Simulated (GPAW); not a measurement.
**Quasiparticle gap of SnH2C (chair-type functionalised monolayer) in GPAW**

How does a plane-wave GW calculation on SnH2C (chair-type functionalised monolayer) run from the first input to the gap?

Method: LDA and many-body steps on it, plane waves, in GPAW 26.7.0.

Report form: the programs' logs are mostly left out.

## Step 1: Starting point

The cell holds 4 atoms: 1 C, 1 Sn and 2 H. Its edges and angles: a = 3.424 Å, b = 3.424 Å, c = 14.400 Å, α = 90.0°, β = 90.0°, γ = 120.0°. Vacuum lies along c.

The start is a generated structure, not a measured one.

## Step 2: Relaxation

This step: GPAW 26.7.0; DFT, LDA, plane waves, PAW.

Gaps follow bond lengths, so the structure is brought to rest first.

The input, run.py:

```python
import json
import numpy as np
from gpaw.mpi import world
from ase import Atoms
from ase.constraints import FixSymmetry
from ase.filters import FrechetCellFilter
from ase.optimize import BFGS
from gpaw import GPAW, PW, FermiDirac

atoms = Atoms(['C', 'Sn', 'H', 'H'],
    cell=[[3.4242377000, 0.0000000000, 0.0000000000],
      [-1.7121188500, 2.9654768368, 0.0000000000],
      [0.0000000000, 0.0000000000, 14.4000000000]],
    scaled_positions=[[0.3333333333, 0.6666666667, 0.5464884260],
      [0.6666666667, 0.3333333333, 0.4979490740],
      [0.3333333333, 0.6666666667, 0.6186064815],
      [0.6666666667, 0.3333333333, 0.3813935185]],
    pbc=(True, True, False))
atoms.set_constraint(FixSymmetry(atoms))
atoms.calc = GPAW(mode=PW(700),
    xc='LDA',
    kpts={'size': (9, 9, 1), 'gamma': True},
    occupations=FermiDirac(0.02),
    convergence={'density': 1e-5},
    txt='relax.txt')
steps = []
opt = BFGS(FrechetCellFilter(atoms, mask=[1, 1, 0, 0, 0, 1]), logfile='bfgs.log')
opt.attach(lambda: steps.append([atoms.get_potential_energy(), atoms.cell[:], atoms.positions.copy(), atoms.get_forces()]))
converged = opt.run(fmax=0.03, steps=50)
res = {'converged': bool(converged), 'steps': steps, 'cell': atoms.cell[:], 'frac': atoms.get_scaled_positions()}

if world.rank == 0:
    with open('result.json', 'w') as f:
        json.dump(res, f, default=lambda x: x.tolist())
```

On the command line:

```
$ mpirun -n 4 gpaw python run.py
```

Run time: 99 s. Hardware: 4 MPI ranks of Arm Neoverse N1, shared host; peak memory 1.1 GiB.

Relaxation path:

```
step  energy less that of the first step (eV)  largest force (eV/Å)
   1                                   0.0000                2.3770
   2                                  -0.0765                0.5108
   3                                  -0.0908                0.3545
   4                                  -0.1360                0.1845
   5                                  -0.1380                0.1676
   6                                  -0.1407                0.1697
   7                                  -0.1434                0.1757
   8                                  -0.1450                0.0965
   9                                  -0.1453                0.0233
```

The atoms that moved most (Å):

```
atom     dx     dy      dz  length
  H3  0.000  0.000   0.040   0.040
  H4  0.000  0.000  -0.027   0.027
  C1  0.000  0.000  -0.026   0.026
 Sn2  0.000  0.000   0.013   0.013
```

Final coordinates:

```cif
data_structure
_symmetry_space_group_name_H-M 'P 1'
_symmetry_Int_Tables_number 1
_cell_length_a 3.5246
_cell_length_b 3.5246
_cell_length_c 14.4000
_cell_angle_alpha 90.000
_cell_angle_beta 90.000
_cell_angle_gamma 120.000
_cell_volume 154.92
loop_
_atom_site_label
_atom_site_type_symbol
_atom_site_fract_x
_atom_site_fract_y
_atom_site_fract_z
_atom_site_occupancy
C1 C 0.33333 0.66667 0.54467 1
Sn2 Sn 0.66667 0.33333 0.49887 1
H3 H 0.33333 0.66667 0.62139 1
H4 H 0.66667 0.33333 0.37951 1
```

## Step 3: Ground state

The ground-state density comes first.

The input, run.py:

```python
import json
import numpy as np
from gpaw.mpi import world
from ase import Atoms
from gpaw import GPAW, PW, FermiDirac

atoms = Atoms(['C', 'Sn', 'H', 'H'],
    cell=[[3.5245509486, 0.0000000000, 0.0000000000],
      [-1.7622754743, 3.0523506584, 0.0000000000],
      [0.0000000000, 0.0000000000, 14.4000000000]],
    scaled_positions=[[0.3333333333, 0.6666666667, 0.5446699631],
      [0.6666666667, 0.3333333333, 0.4988728238],
      [0.3333333333, 0.6666666667, 0.6213907217],
      [0.6666666667, 0.3333333333, 0.3795062667]],
    pbc=(True, True, False))
calc = GPAW(mode=PW(600),
    xc='LDA',
    kpts={'size': (12, 12, 1), 'gamma': True},
    occupations=FermiDirac(0.001),
    nbands=-8,
    convergence={'density': 1e-6, 'bands': -3},
    maxiter=100,
    txt='gs.txt')
atoms.calc = calc
res = {'energy': atoms.get_potential_energy()}
kpts = calc.get_ibz_k_points()
res['kpts'] = kpts
res['eigenvalues'] = [calc.get_eigenvalues(kpt=k) for k in range(len(kpts))]
res['n_electrons'] = calc.get_number_of_electrons()
calc.write('gs.gpw')

if world.rank == 0:
    with open('result.json', 'w') as f:
        json.dump(res, f, default=lambda x: x.tolist())
```

On the command line:

```
$ mpirun -n 4 gpaw python run.py
```

The job ended after 16 s (4 MPI ranks; peak memory 0.8 GiB; 63 s of CPU time).

This step gave:

- total energy: -20.38 eV
- gap: 2.443 eV
- k of the valence top: 0, 0, 0
- k of the conduction bottom: 0, 0, 0
- least direct gap: 2.443 eV

The gap is direct, at Γ.

## Step 4: Bands along the symmetry lines

The cheap functional maps the bands first; the places of the edges decide which points the dearer methods must see.

The input, run.py:

```python
import json
import numpy as np
from gpaw.mpi import world
from gpaw import GPAW

path = [[0.000000, 0.000000, 0.000000],
    [0.062500, 0.000000, 0.000000],
    [0.125000, 0.000000, 0.000000],
    [0.187500, 0.000000, 0.000000],
    [0.250000, 0.000000, 0.000000],
    [0.312500, 0.000000, 0.000000],
    [0.375000, 0.000000, 0.000000],
    [0.437500, 0.000000, 0.000000],
    [0.500000, 0.000000, 0.000000],
    [0.479167, 0.041667, 0.000000],
    [0.458333, 0.083333, 0.000000],
    [0.437500, 0.125000, 0.000000],
    [0.416667, 0.166667, 0.000000],
    [0.395833, 0.208333, 0.000000],
    [0.375000, 0.250000, 0.000000],
    [0.354167, 0.291667, 0.000000],
    [0.333333, 0.333333, 0.000000],
    [0.291667, 0.291667, 0.000000],
    [0.250000, 0.250000, 0.000000],
    [0.208333, 0.208333, 0.000000],
    [0.166667, 0.166667, 0.000000],
    [0.125000, 0.125000, 0.000000],
    [0.083333, 0.083333, 0.000000],
    [0.041667, 0.041667, 0.000000],
    [0.000000, 0.000000, 0.000000]]
calc = GPAW('gs.gpw').fixed_density(kpts=path,
    symmetry='off',
    nbands=20,
    convergence={'bands': 16},
    txt='bands.txt')
res = {}
kpts = calc.get_ibz_k_points()
res['kpts'] = kpts
res['eigenvalues'] = [calc.get_eigenvalues(kpt=k) for k in range(len(kpts))]
res['n_electrons'] = calc.get_number_of_electrons()

if world.rank == 0:
    with open('result.json', 'w') as f:
        json.dump(res, f, default=lambda x: x.tolist())
```

On the command line:

```
$ mpirun -n 4 gpaw python run.py
```

Elapsed: 18 s, on 4 MPI ranks; peak memory 0.88 GiB; 72 s of CPU time.

This step gave:

- gap: 2.443 eV
- k of the valence top: 0, 0, 0
- k of the conduction bottom: 0, 0, 0
- least direct gap: 2.443 eV

The gap is 2.443 eV, as in the run before at this level.

Electronic bands along the path, in eV, zero at the top of the highest filled band:

```
  point  band 7  band 8  band 9  band 10  band 11  band 12  band 13  band 14
      Γ   -6.91   -2.35    0.00     0.00     2.44     4.17     4.59     5.81
halfway   -6.60   -3.06   -2.23    -0.95     3.67     4.79     5.07     6.13
      M   -7.13   -4.49   -2.36    -1.69     3.31     4.76     5.92     7.14
halfway   -7.04   -4.35   -2.87    -2.28     4.17     5.35     6.28     6.46
      K   -6.97   -4.00   -3.96    -2.31     4.59     5.83     5.84     6.89
halfway   -6.56   -3.27   -2.33    -1.65     4.43     4.91     5.25     5.99
      Γ   -6.91   -2.35    0.00     0.00     2.44     4.17     4.59     5.81
```

## Step 5: Empty states on the mesh, 9×9×1 mesh, 261 bands

The sums over transitions need many empty states on a uniform mesh; this step solves for them.

The input, run.py:

```python
import json
import numpy as np
from gpaw.mpi import world
from gpaw import GPAW

calc = GPAW('gs.gpw').fixed_density(kpts={'size': (9, 9, 1), 'gamma': True},
    nbands=304,
    convergence={'bands': 261},
    txt='nscf.txt')
calc.write('full.gpw', mode='all')
res = {}
kpts = calc.get_ibz_k_points()
res['kpts'] = kpts
res['eigenvalues'] = [calc.get_eigenvalues(kpt=k) for k in range(len(kpts))]
res['n_electrons'] = calc.get_number_of_electrons()

if world.rank == 0:
    with open('result.json', 'w') as f:
        json.dump(res, f, default=lambda x: x.tolist())
```

On the command line:

```
$ mpirun -n 4 gpaw python run.py
```

Run time: 5.1 min. Hardware: 4 MPI ranks; peak memory 1.4 GiB; 20 min of CPU time.

Numbers from this step:

| Property | Result |
| --- | --- |
| gap | 2.443 eV |
| k of the valence top | 0, 0, 0 |
| k of the conduction bottom | 0, 0, 0 |
| least direct gap | 2.443 eV |
| k points computed | 12 |
| lowest point of the top converged band, above the valence top | 76.5662 eV |

On this mesh the gap is 2.443 eV.

## Step 6: Screening and self-energy, 9×9×1 mesh, 116 bands, screening to 48 eV

G0W0 replaces the xc potential by the self-energy, built once from these orbitals. Only a window of levels is corrected, while the sums run over the empty bands that the input names.

This step: G0W0 on LDA, plane waves, PAW.

The input, run.py:

```python
import json
import numpy as np
from gpaw.mpi import world
from gpaw.response.g0w0 import G0W0

gw = G0W0('full.gpw',
    filename='gw',
    kpts=[0],
    bands=(8, 12),
    ecut=48,
    nbands=116,
    truncation='2D',
    integrate_gamma='sphere',
    q0_correction=True,
    frequencies={'type': 'nonlinear', 'domega0': 0.15, 'omega2': 15.0},
    eta=0.1,
    nblocksmax=True)
gw.calculate()
res = {mode: {k: v for k, v in r.items() if k != 'sigma_eskwn'}
       for mode, r in gw.all_results.items()}

if world.rank == 0:
    with open('result.json', 'w') as f:
        json.dump(res, f, default=lambda x: x.tolist())
```

On the command line:

```
$ mpirun -n 4 gpaw python run.py
```

It took 3.4 min on 4 MPI ranks; peak memory 2.2 GiB; 14 min of CPU time.

Numbers from this step:

* G0W0 gap on the points computed: 4.065 eV
* least direct G0W0 gap on the computed points: 4.065 eV
* Z at the valence top: 0.7828
* Z at the conduction bottom: 0.8187
* starting gap on the mesh: 2.443 eV
* k of the valence top: 0, 0, 0
* k of the conduction bottom: 0, 0, 0

The gap on the mesh goes from 2.44 eV to 4.06 eV, a correction of +1.62 eV.

Limits: finite bands, cutoff and mesh; no spin-orbit coupling. v1 is the top filled band, c1 the lowest empty one. The levels before and after the correction (eV, zero at the valence-band top of each column):

```
           conduction bottom  valence top
Kohn-Sham               2.44         0.00
     G0W0               4.06         0.00
```

```
             level  energy (eV)
Kohn-Sham  Γ v2-v1        0.000
Kohn-Sham     Γ c1        2.443
Kohn-Sham     Γ c2        4.168
     G0W0  Γ v2-v1        0.000
     G0W0     Γ c1        4.065
     G0W0     Γ c2        5.176
```

## Step 7: Where the time went

Times are wall times on 4 MPI ranks of Arm Neoverse N1, shared host, good to a factor of about two.

```
                          step     time  share  memory (GiB)
                    relaxation     99 s   15 %           1.1
                  ground state     16 s    2 %           0.8
bands along the symmetry lines     18 s    3 %          0.88
      empty states on the mesh  5.1 min   48 %           1.4
     screening and self-energy  3.4 min   32 %           2.2
```

## Step 8: What came out

- LDA gap: 2.44 eV, direct
- G0W0 gap on the mesh: 4.06 eV
- GW settings: 9×9×1 mesh, 116 bands, screening to 48 eV, full frequency, Hilbert transform
- known limits: not at the basis limit; no spin-orbit coupling

In words: G0W0 moves the gap on the mesh from 2.44 eV to 4.06 eV (+1.62 eV), with Z of 0.78 and 0.82 at the edges. Only 1 of the mesh's irreducible points was corrected, so a valley elsewhere could overtake. Bands and cutoff are finite, so the gap is not at the basis limit. The miss can reach some tenths of an eV and take either sign; the mesh is an error of its own. These stock PAW sets were not made for GW. In the G0W0 run levels were corrected at 1 k point alone, so a gap called «on the mesh» is the least over those, and an edge elsewhere would be missed. The many-body steps are scalar-relativistic: spin-orbit coupling is not in them.

[Paths, hosts, dates, memory and timing lines, banners, echoed tables and standing remarks are left out of the program output.]

[Logs are printed without paths, hosts, clocks, repeated set-up lines and the standing remarks that a program may print on its own settings, such as how far it seeks lower states.]

[Runs of the session that timed out or met a known fault of the program may be left out.]

[Hosts, paths, dates, database ids (printed as entryN), source tags and the programs' standing remarks are cut or masked in the printed files.]
